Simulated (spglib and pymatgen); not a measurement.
**YbSn in P4/mmm**

Space group P4/mmm (No. 123); a = b = 3.476 Å, c = 4.511 Å, α = β = γ = 90.00°

| atom | site | symmetry | x | y | z |
|---|---|---|---|---|---|
| Yb | 1d | 4/mmm | 0.5000 | 0.5000 | 0.5000 |
| Sn | 1a | 4/mmm | 0.0000 | 0.0000 | 0.0000 |

Problem. What layers does a cut along (101) meet, and what is the surface unit cell?

Solution. Surface mesh 3.476 Å × 5.695 Å, angle 90.0°, area 19.79 Å². The stacking repeats (up to a lateral shift) every 2.753 Å. Layers (atoms within 0.1 Å grouped), per mesh:

```tsv
layer	height (Å)	atoms	gap to next (Å)
1	0.00	Sn Yb	2.75
```

Coordinates from mp-2806 of the Materials Project (computed, not measured). By spglib and pymatgen, symprec 0.01 Å.
